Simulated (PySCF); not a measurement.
Gas-phase reaction: SiH₂(NH₂)₂ ⇌ H₂SiNH + NH₃

Computed with PySCF and rigid-rotor harmonic-oscillator thermochemistry at 1 bar. † marks an energy on the PBE0/def2-TZVP geometry and frequencies; other levels use their own. CCSD(T) freezes the core. 6-31G* has spherical d functions here. All species are closed-shell singlets. B3LYP is the form with VWN-RPA correlation. No R ln 2 is added for the mirror-image form of SiH₂(NH₂)₂. SiH₂(NH₂)₂, H₂SiNH: computed as isolated molecules; such fragments, hydroxides, amides, oligomers or adducts are transient or little studied in the gas. CCSD(T) isn't extrapolated to the basis-set limit; its ΔH°(298 K) is 254.9 kJ in def2-SVP and 266.8 kJ in def2-TZVPP. The harmonic model lacks anharmonicity and excited electronic states, which grow with temperature; levels with a mode under 35 cm⁻¹ are left out. Internal rotation in SiH₂(NH₂)₂ is treated as a harmonic vibration of one conformer, which makes the entropy rough. Warning, large T1 diagnostic: H₂SiNH (CCSD(T)/def2-SVP†).

```
level                ΔE electronic, kJ  ΔH°(298 K), kJ  ΔS°(298 K), J/K  ΔG°(1200 K), kJ
-------------------  -----------------  --------------  ---------------  ---------------
B3LYP/6-31G*                       266             257              150               85
B3LYP/def2-TZVP†                   267             257              148               87
CCSD(T)/def2-SVP†                  264             255              148               85
CCSD(T)/def2-TZVPP†                276             267              148               97
M06-2X/def2-TZVP†                  299             290              148              120
PBE/def2-SVP                       265             256              150               85
PBE/def2-TZVP†                     261             251              148               81
PBE0/def2-TZVP                     287             277              148              107
r2SCAN/def2-TZVP†                  284             274              148              104
```
ΔH° is lowest at PBE/def2-TZVP† and highest at M06-2X/def2-TZVP†. No reference value is set beside these.
